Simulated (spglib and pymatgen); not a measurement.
# CrCoO4 structure problem

CrCoO4: orthorhombic, a = 5.4341 Å, b = 7.9692 Å, c = 5.8685 Å, α = 90.00°, β = 90.00°, γ = 90.00°.

Compute d for (3 -2 2) and (230) and their interplanar angle.

d(3 -2 2) = 1.438 Å, d(230) = 1.899 Å, angle between normals 72.7°; both lie in the zone [-6 4 13].

Give the spacings of the planes (-2 3 1) and (1 2 -2) and the angle between them.

d(-2 3 1) = 1.807 Å, d(1 2 -2) = 2.167 Å, angle between normals 97.0°; both lie in the zone [-8 -3 -7].

Compute d for (201) and (-1 1 0) and their interplanar angle.

d(201) = 2.466 Å, d(-1 1 0) = 4.490 Å, angle between normals 138.6°; both lie in the zone [-1 -1 2].

Coordinates from mp-18788 of the Materials Project (computed, not measured). By spglib and pymatgen, symprec 0.01 Å.
